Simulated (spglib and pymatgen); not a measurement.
CaFe3P3O13 in P2₁/m

Space group P2₁/m (No. 11); a = 7.6764 Å, b = 6.4086 Å, c = 10.2925 Å, α = γ = 90.00°, β = 99.87°

```json
[
 {"atom": "Ca", "site": "2e", "symmetry": "m", "x": "0.6555", "y": "0.2500", "z": "0.1947"},
 {"atom": "Fe", "site": "2e", "symmetry": "m", "x": "0.3536", "y": "0.7500", "z": "0.2027"},
 {"atom": "Fe", "site": "2e", "symmetry": "m", "x": "0.2126", "y": "0.2500", "z": "0.5623"},
 {"atom": "Fe", "site": "2a", "symmetry": "-1", "x": "0.0000", "y": "0.0000", "z": "0.0000"},
 {"atom": "P", "site": "2e", "symmetry": "m", "x": "0.2169", "y": "0.7500", "z": "0.4897"},
 {"atom": "P", "site": "2e", "symmetry": "m", "x": "0.2632", "y": "0.2500", "z": "0.2386"},
 {"atom": "P", "site": "2e", "symmetry": "m", "x": "0.3160", "y": "0.2500", "z": "0.8860"},
 {"atom": "O", "site": "2e", "symmetry": "m", "x": "0.3597", "y": "0.2500", "z": "0.7428"},
 {"atom": "O", "site": "4f", "symmetry": "1", "x": "0.7505", "y": "0.0605", "z": "0.4142"},
 {"atom": "O", "site": "2e", "symmetry": "m", "x": "0.2103", "y": "0.2500", "z": "0.3750"},
 {"atom": "O", "site": "4f", "symmetry": "1", "x": "0.2105", "y": "0.0489", "z": "0.9042"},
 {"atom": "O", "site": "2e", "symmetry": "m", "x": "0.3465", "y": "0.7500", "z": "0.3925"},
 {"atom": "O", "site": "2e", "symmetry": "m", "x": "0.1235", "y": "0.7500", "z": "0.0920"},
 {"atom": "O", "site": "2e", "symmetry": "m", "x": "0.0256", "y": "0.7500", "z": "0.4115"},
 {"atom": "O", "site": "4f", "symmetry": "1", "x": "0.3790", "y": "0.0620", "z": "0.2139"},
 {"atom": "O", "site": "2e", "symmetry": "m", "x": "0.4952", "y": "0.7500", "z": "0.0328"},
 {"atom": "O", "site": "2e", "symmetry": "m", "x": "0.0881", "y": "0.2500", "z": "0.1324"}
]
```

### Question
Do the factor-group analysis of the Γ-point phonons.

### Answer
Point group 2/m, 40 atoms in the primitive cell, 120 modes. Γ = 35Ag + 22Bg + 25Au + 38Bu. Acoustic: Au + 2Bu. IR active: 24Au + 36Bu. Raman active: 35Ag + 22Bg. Silent: none. (Labels as in phonopy's character tables, standard setting.)

### Question
State what symmetry allows for the dielectric, piezoelectric and elastic tensors.

### Answer
```
Item                                                                                                         Value
------------------------  ----------------------------------------------------------------------------------------
Point group                                                                                                    2/m
Centre of inversion                                                                                            yes
Chiral (Sohncke) group                                                                                          no
Spontaneous polarisation                                                                                 forbidden
Dielectric tensor                                                       4 independent; non-zero ε11, ε22, ε33, ε13
Piezoelectric tensor                                                                                      all zero
Elastic tensor            13 independent; non-zero C11, C12, C13, C15, C22, C23, C25, C33, C35, C44, C46, C55, C66
```

(Cartesian frame: b along y, a along x; Voigt indices.)

The structure is the DFT-relaxed one (GGA, GGA+U or r2SCAN) of Materials Project entry mp-560784. Analysis: spglib and pymatgen, 0.01 Å.
